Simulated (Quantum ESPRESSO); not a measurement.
**YbRh: energy against a fixed spin moment**

How stiff is the total moment of YbRh, and does E(M) have further minima?

Main program and level: Quantum ESPRESSO 7.5; PBE; plane waves with SSSP 1.3 efficiency PBE potentials, no spin-orbit coupling.

### Step 1. Starting point

It takes space group Pm-3m (No. 221, cubic). The conventional cell has a = 3.321 Å, b = 3.321 Å, c = 3.321 Å, α = 90.00°, β = 90.00°, γ = 90.00°. Nearest to Yb lie 8 Rh at 2.88 Å. Rh has 8 Yb at 2.88 Å nearest. Farther neighbours are not listed.

The cell comes from Materials Project 2023-11-01, a database of computed structures, and need not be the stable phase.

### Step 2. The free run

pw.in reads:

```
&CONTROL
  calculation = 'scf'
  prefix = 'pwscf'
  outdir = './tmp'
  pseudo_dir = './pseudo'
  disk_io = 'nowf'
/
&SYSTEM
  ibrav = 0
  nat = 2
  ntyp = 2
  ecutwfc = 60
  ecutrho = 400
  nbnd = 29
  occupations = 'smearing'
  smearing = 'fd'
  degauss = 0.00734986
  nspin = 2
  starting_magnetization(1) = 0.0417
  starting_magnetization(2) = 0
/
&ELECTRONS
  conv_thr = 4d-09
  electron_maxstep = 150
  mixing_beta = 0.3
/
ATOMIC_SPECIES
Yb    173.0540 Yb.paw.z_24.atompaw.wentzcovitch.v1.2.upf
Rh    102.9055 Rh_ONCV_PBE-1.0.oncvpsp.upf
CELL_PARAMETERS angstrom
   3.3207540000    0.0000000000    0.0000000000
   0.0000000000    3.3207540000    0.0000000000
   0.0000000000    0.0000000000    3.3207540000
ATOMIC_POSITIONS crystal
Yb      0.5000000000    0.5000000000    0.5000000000
Rh      0.0000000000    0.0000000000    0.0000000000
K_POINTS automatic
8 8 8 0 0 0
```

On the command line:

```sh
$ OMP_NUM_THREADS=1 mpirun -n 2 pw.x -nk 2 -in pw.in > pw.out
```

The log of the run:

```text
Program PWSCF v.7.5 starts

     file Yb.paw.z_24.atompaw.wentzcovitch.v1.2.upf: wavefunction(s)  6S 0P 5D 0D 4F 0F renormalized
     Message from routine setup:
     using ibrav=0 with symmetry is DISCOURAGED, use correct ibrav instead

     K-points division:     npool     =       2
     Subspace diagonalization in iterative solution of the eigenvalue problem:

     G-vector sticks info
     --------------------
     sticks:   dense  smooth     PW     G-vecs:    dense   smooth      PW
     Sum        1245     749    233                33371    15515    2601

     Using Slab Decomposition

     bravais-lattice index     =            0
     lattice parameter (alat)  =       6.2753  a.u.
     unit-cell volume          =     247.1193 (a.u.)^3
     number of atoms/cell      =            2
     number of atomic types    =            2
     number of electrons       =        41.00
     number of Kohn-Sham states=           29
     kinetic-energy cutoff     =      60.0000  Ry
     charge density cutoff     =     400.0000  Ry
     scf convergence threshold =      4.0E-09
     mixing beta               =       0.3000
     number of iterations used =            8  plain     mixing
     Exchange-correlation= PBE
                           (   1   4   3   4   0   0   0)

     celldm(1)=   6.275316  celldm(2)=   0.000000  celldm(3)=   0.000000
     celldm(4)=   0.000000  celldm(5)=   0.000000  celldm(6)=   0.000000

     crystal axes: (cart. coord. in units of alat)
               a(1) = (   1.000000   0.000000   0.000000 )
               a(2) = (   0.000000   1.000000   0.000000 )
               a(3) = (   0.000000   0.000000   1.000000 )

     reciprocal axes: (cart. coord. in units 2 pi/alat)
               b(1) = (  1.000000  0.000000  0.000000 )
               b(2) = (  0.000000  1.000000  0.000000 )
               b(3) = (  0.000000  0.000000  1.000000 )

     PseudoPot. # 1 for Yb read from file:
     Yb.paw.z_24.atompaw.wentzcovitch.v1.2.upf
     Pseudo is Projector augmented-wave + core cor, Zval = 24.0
     Generated using ATOMPAW code
     Shape of augmentation charge: BESSEL
     Using radial grid of 1117 points,  8 beta functions with:
                l(1) =   0
                l(2) =   0
                l(3) =   1
                l(4) =   1
                l(5) =   2
                l(6) =   2
                l(7) =   3
                l(8) =   3
     Q(r) pseudized with 0 coefficients

     PseudoPot. # 2 for Rh read from file:
     Rh_ONCV_PBE-1.0.oncvpsp.upf
     Pseudo is Norm-conserving, Zval = 17.0
     Generated using ONCVPSP code by D. R. Hamann
     Using radial grid of 1442 points,  6 beta functions with:
                l(1) =   0
                l(2) =   0
                l(3) =   1
                l(4) =   1
                l(5) =   2
                l(6) =   2

     atomic species   valence    mass     pseudopotential
     Yb               24.00   173.05400     Yb( 1.00)
     Rh               17.00   102.90550     Rh( 1.00)

     Starting magnetic structure
     atomic species   magnetization
     Yb              0.042
     Rh              0.000

     48 Sym. Ops., with inversion, found

   Cartesian axes

     site n.     atom                  positions (alat units)
         1        Yb     tau(   1) = (   0.5000000   0.5000000   0.5000000  )
         2        Rh     tau(   2) = (   0.0000000   0.0000000   0.0000000  )

     number of k points=    35  Fermi-Dirac smearing, width (Ry)=  0.0073
                       cart. coord. in units 2pi/alat
        k(    1) = (   0.0000000   0.0000000   0.0000000), wk =   0.0019531
        k(    2) = (   0.0000000   0.0000000   0.1250000), wk =   0.0117188
        k(    3) = (   0.0000000   0.0000000   0.2500000), wk =   0.0117188
        k(    4) = (   0.0000000   0.0000000   0.3750000), wk =   0.0117188
        k(    5) = (   0.0000000   0.0000000  -0.5000000), wk =   0.0058594
        [... 30 further k-points ...]

     Dense  grid:    33371 G-vectors     FFT dimensions: (  40,  40,  40)

     Smooth grid:    15515 G-vectors     FFT dimensions: (  32,  32,  32)

     Generating pointlists ...
     new r_m :   0.3572 (alat units)  2.2418 (a.u.) for type    1
     new r_m :   0.3572 (alat units)  2.2418 (a.u.) for type    2

     Initial potential from superposition of free atoms

     starting charge      40.9956, renormalised to      41.0000
     Starting wfcs are   42 randomized atomic wfcs
     Checking if some PAW data can be deallocated...

     Self-consistent Calculation

     iteration #  1     ecut=    60.00 Ry     beta= 0.30
     Davidson diagonalization with overlap
     ethr =  1.00E-02,  avg # of iterations =  5.6

     Threshold (ethr) on eigenvalues was too large:
     Diagonalizing with lowered threshold

     Davidson diagonalization with overlap
     ethr =  6.07E-04,  avg # of iterations =  1.4

     total energy              =   -1228.03659056 Ry
     estimated scf accuracy    <       0.23812407 Ry

     total magnetization       =     0.25 Bohr mag/cell
     absolute magnetization    =     0.27 Bohr mag/cell

     iteration #  2     ecut=    60.00 Ry     beta= 0.30
     Davidson diagonalization with overlap
     ethr =  5.81E-04,  avg # of iterations =  2.5

     total energy              =   -1227.97832820 Ry
     estimated scf accuracy    <       0.87023563 Ry

     total magnetization       =     1.38 Bohr mag/cell
     absolute magnetization    =     1.38 Bohr mag/cell

     iteration #  3     ecut=    60.00 Ry     beta= 0.30
     Davidson diagonalization with overlap
     ethr =  5.81E-04,  avg # of iterations =  2.0

     total energy              =   -1228.10835898 Ry
     estimated scf accuracy    <       0.30507946 Ry

     total magnetization       =     0.12 Bohr mag/cell
     absolute magnetization    =     0.12 Bohr mag/cell

     [... further iterations left out ...]

     iteration # 12     ecut=    60.00 Ry     beta= 0.30
     Davidson diagonalization with overlap
     ethr =  1.48E-08,  avg # of iterations =  1.1

     total energy              =   -1228.12206997 Ry
     estimated scf accuracy    <       0.00000009 Ry

     total magnetization       =     0.35 Bohr mag/cell
     absolute magnetization    =     0.37 Bohr mag/cell

     iteration # 13     ecut=    60.00 Ry     beta= 0.30
     Davidson diagonalization with overlap
     ethr =  2.08E-10,  avg # of iterations =  4.0

     total energy              =   -1228.12207013 Ry
     estimated scf accuracy    <       0.00000027 Ry

     total magnetization       =     0.35 Bohr mag/cell
     absolute magnetization    =     0.37 Bohr mag/cell

     iteration # 14     ecut=    60.00 Ry     beta= 0.30
     Davidson diagonalization with overlap
     ethr =  2.08E-10,  avg # of iterations =  1.5

     total energy              =   -1228.12207015 Ry
     estimated scf accuracy    <       0.00000003 Ry

     total magnetization       =     0.35 Bohr mag/cell
     absolute magnetization    =     0.37 Bohr mag/cell

     iteration # 15     ecut=    60.00 Ry     beta= 0.30
     Davidson diagonalization with overlap
     ethr =  7.56E-11,  avg # of iterations =  1.5

     Magnetic moment per site  (integrated on atomic sphere of radius R)
     atom   1 (R=0.357)  charge= 21.8977  magn=  0.3331
     atom   2 (R=0.357)  charge= 15.7945  magn=  0.0256

     End of self-consistent calculation

     [... lines left out ...]
     the Fermi energy is    19.7191 ev

!    total energy              =   -1228.12207016 Ry
     estimated scf accuracy    <          6.6E-10 Ry
     smearing contrib. (-TS)   =      -0.01180385 Ry
     internal energy E=F+TS    =   -1228.11026630 Ry

     The total energy is F=E-TS. E is the sum of the following terms:
     one-electron contribution =    -363.73328922 Ry
     hartree contribution      =     178.33522240 Ry
     xc contribution           =     -60.47588376 Ry
     ewald contribution        =    -495.37621305 Ry
     one-center paw contrib.   =    -486.86010269 Ry

     total magnetization       =     0.35 Bohr mag/cell
     absolute magnetization    =     0.37 Bohr mag/cell

     convergence has been achieved in  15 iterations

=------------------------------------------------------------------------------=
   JOB DONE.
=------------------------------------------------------------------------------=
```

Elapsed: 54 s, on 2 MPI ranks of Arm Neoverse V2, shared host; peak memory 0.45 GiB; 1.8 min of CPU time.

Spin moment in the atom's sphere by atom:

```
atom  spin moment in the atom's sphere (μB)
 Yb1                                  0.333
 Rh2                                  0.026
```

Read from the output:

| Quantity | Value |
| --- | --- |
| smearing term TS | 0.1606 eV |
| magnetization | 0.351 μB |
| absolute magnetization | 0.369 μB |
| final state | ferromagnetic |

### Step 3. Moment fixed at 0 μB

The two spin channels are filled to separate Fermi energies, so that the total moment meets the target. Half of the up one less the down one is the slope dE/dM.

Changes to pw.in since step 2:

```diff
@@ -18,4 +18,5 @@
   nspin = 2
-  starting_magnetization(1) = 0.0417
+  starting_magnetization(1) = 0.0021
   starting_magnetization(2) = 0
+  tot_magnetization = 0
 /
```

The log of the run:

```text
     [... lines left out ...]
Program PWSCF v.7.5 starts
     [... lines left out ...]
     number of atoms/cell      =            2
     [... lines left out ...]
     number of electrons       =        41.00 (up:  20.50, down:  20.50)
     number of Kohn-Sham states=           29
     kinetic-energy cutoff     =      60.0000  Ry
     charge density cutoff     =     400.0000  Ry
     scf convergence threshold =      4.0E-09
     [... lines left out ...]
     48 Sym. Ops., with inversion, found
     [... lines left out ...]
     number of k points=    35  Fermi-Dirac smearing, width (Ry)=  0.0073
     [... lines left out ...]
     iteration # 13     ecut=    60.00 Ry     beta= 0.30
     [... lines left out ...]
     Magnetic moment per site  (integrated on atomic sphere of radius R)
     atom   1 (R=0.357)  charge= 21.9007  magn=  0.0000
     atom   2 (R=0.357)  charge= 15.7940  magn= -0.0000
     [... lines left out ...]
     the spin up/dw Fermi energies are    19.7030   19.7030 ev
!    total energy              =   -1228.12183866 Ry
     estimated scf accuracy    <          4.2E-10 Ry
     smearing contrib. (-TS)   =      -0.01251340 Ry
     [... lines left out ...]
     total magnetization       =    -0.00 Bohr mag/cell
     absolute magnetization    =     0.00 Bohr mag/cell
     convergence has been achieved in  13 iterations
```

Elapsed: 49 s, on 2 MPI ranks; peak memory 0.27 GiB.

This step gave:

* magnetization: 0 μB
* absolute magnetization: 0 μB
* half the difference of the two Fermi energies: 0 meV
* largest moment: 0 μB

### Step 4. Moment fixed at 0.159 μB

Changes to pw.in since step 3:

```diff
@@ -18,5 +18,5 @@
   nspin = 2
-  starting_magnetization(1) = 0.0021
+  starting_magnetization(1) = 0.0066
   starting_magnetization(2) = 0
-  tot_magnetization = 0
+  tot_magnetization = 0.159
 /
```

The log of the run:

```text
     [... lines left out ...]
Program PWSCF v.7.5 starts
     [... lines left out ...]
     number of atoms/cell      =            2
     [... lines left out ...]
     number of electrons       =        41.00 (up:  20.58, down:  20.42)
     number of Kohn-Sham states=           29
     kinetic-energy cutoff     =      60.0000  Ry
     charge density cutoff     =     400.0000  Ry
     scf convergence threshold =      4.0E-09
     [... lines left out ...]
     48 Sym. Ops., with inversion, found
     [... lines left out ...]
     number of k points=    35  Fermi-Dirac smearing, width (Ry)=  0.0073
     [... lines left out ...]
     iteration # 14     ecut=    60.00 Ry     beta= 0.30
     [... lines left out ...]
     Magnetic moment per site  (integrated on atomic sphere of radius R)
     atom   1 (R=0.357)  charge= 21.9001  magn=  0.1575
     atom   2 (R=0.357)  charge= 15.7941  magn=  0.0078
     [... lines left out ...]
     the spin up/dw Fermi energies are    19.6929   19.7178 ev
!    total energy              =   -1228.12191858 Ry
     estimated scf accuracy    <          1.6E-09 Ry
     smearing contrib. (-TS)   =      -0.01235120 Ry
     [... lines left out ...]
     total magnetization       =     0.16 Bohr mag/cell
     absolute magnetization    =     0.17 Bohr mag/cell
     convergence has been achieved in  14 iterations
```

Wall time 50 s (2 MPI ranks); peak memory 0.45 GiB.

Spin moment in the atom's sphere by atom:

| atom | spin moment in the atom's sphere (μB) |
| --- | --- |
| Yb1 | 0.158 |
| Rh2 | 0.008 |

Read from the output:

| Property | Result |
| --- | --- |
| magnetization | 0.159 μB |
| absolute magnetization | 0.175 μB |
| half the difference of the two Fermi energies | -12.5 meV |

### Step 5. Moment fixed at 0.317 μB

Changes to pw.in since step 4:

```diff
@@ -18,5 +18,5 @@
   nspin = 2
-  starting_magnetization(1) = 0.0066
+  starting_magnetization(1) = 0.0132
   starting_magnetization(2) = 0
-  tot_magnetization = 0.159
+  tot_magnetization = 0.317
 /
```

The log of the run:

```text
     [... lines left out ...]
Program PWSCF v.7.5 starts
     [... lines left out ...]
     number of atoms/cell      =            2
     [... lines left out ...]
     number of electrons       =        41.00 (up:  20.66, down:  20.34)
     number of Kohn-Sham states=           29
     kinetic-energy cutoff     =      60.0000  Ry
     charge density cutoff     =     400.0000  Ry
     scf convergence threshold =      4.0E-09
     [... lines left out ...]
     48 Sym. Ops., with inversion, found
     [... lines left out ...]
     number of k points=    35  Fermi-Dirac smearing, width (Ry)=  0.0073
     [... lines left out ...]
     iteration # 13     ecut=    60.00 Ry     beta= 0.30
     [... lines left out ...]
     Magnetic moment per site  (integrated on atomic sphere of radius R)
     atom   1 (R=0.357)  charge= 21.8984  magn=  0.3043
     atom   2 (R=0.357)  charge= 15.7944  magn=  0.0210
     [... lines left out ...]
     the spin up/dw Fermi energies are    19.7081   19.7217 ev
!    total energy              =   -1228.12206103 Ry
     estimated scf accuracy    <          1.1E-09 Ry
     smearing contrib. (-TS)   =      -0.01191109 Ry
     [... lines left out ...]
     total magnetization       =     0.32 Bohr mag/cell
     absolute magnetization    =     0.34 Bohr mag/cell
     convergence has been achieved in  13 iterations
```

Run time: 45 s. Hardware: 2 MPI ranks; peak memory 0.33 GiB; 90 s of CPU time.

Numbers from this step:

```yaml
magnetization: 0.317 μB
absolute_magnetization: 0.337 μB
half_the_difference_of_the_two_fermi_energies: -6.8 meV
largest_moment: 0.3043 μB
```

(Part 1 of 2 ends here.)

[Logs and program files are shortened in this print: banners, set-up blocks, solver, clock and traceback lines can be left out without a mark of their own.]

[Logs are printed without paths, hosts, clocks, repeated set-up lines and the standing remarks that a program may print on its own settings, such as how far it seeks lower states.]

[Hosts, paths, dates, database ids (printed as entryN), source tags and the programs' standing remarks are cut or masked in the printed files.]

[Where a cell is said to come from a database of computed structures, the database is the Materials Project.]
